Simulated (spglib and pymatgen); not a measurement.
# NaLaTiO4 structure problem

```
CELL_PARAMETERS angstrom
      3.78824     0.00000     0.00000
      0.00000     3.78824     0.00000
      0.00000     0.00000    13.21042
ATOMIC_POSITIONS crystal
  Na 0.50000 0.00000 0.58331
  Na 0.00000 0.50000 0.41669
  La 0.00000 0.50000 0.10919
  La 0.50000 0.00000 0.89081
  Ti 0.50000 0.00000 0.27496
  Ti 0.00000 0.50000 0.72504
  O  0.00000 0.50000 0.93070
  O  0.50000 0.00000 0.06930
  O  0.00000 0.50000 0.59188
  O  0.50000 0.00000 0.40812
  O  0.00000 0.00000 0.23867
  O  0.50000 0.50000 0.23867
  O  0.50000 0.50000 0.76133
  O  0.00000 0.00000 0.76133
```

Task: Give it as an XYZ file.

Result: 
```xyz
14
Lattice="3.7882 0.0000 0.0000 0.0000 3.7882 0.0000 0.0000 0.0000 13.2104" Properties=species:S:1:pos:R:3 pbc="T T T"
Na     1.8941     0.0000     7.7058
Na     0.0000     1.8941     5.5046
La     0.0000     1.8941     1.4424
La     1.8941     0.0000    11.7680
Ti     1.8941     0.0000     3.6323
Ti     0.0000     1.8941     9.5781
O      0.0000     1.8941    12.2949
O      1.8941     0.0000     0.9155
O      0.0000     1.8941     7.8190
O      1.8941     0.0000     5.3914
O      0.0000     0.0000     3.1529
O      1.8941     1.8941     3.1529
O      1.8941     1.8941    10.0575
O      0.0000     0.0000    10.0575
```

Coordinates from mp-6514 of the Materials Project (computed, not measured). Analysis: spglib and pymatgen, 0.01 Å.
